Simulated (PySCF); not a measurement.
Gas-phase reaction: 2 N + 2 H → N2H2

Method: PySCF energies plus ideal-gas RRHO corrections (1 bar). The comparison is the NASA 1993 polynomial table, which mixes measured and estimated data. † marks an energy on the PBE0/def2-TZVP geometry and frequencies. Open shells (unrestricted): N (multiplicity 4), H (multiplicity 2); the rest are closed-shell singlets. The table's entry may be an old estimate for N2H2 (not checked at source).

PBE0/def2-SVP† gives ΔH°(298 K) = -1170.3 kJ.

What does LDA/def2-TZVP† give, and where does the table lie?

LDA/def2-TZVP†: -1426.6 kJ. Table: -1169.5 kJ.
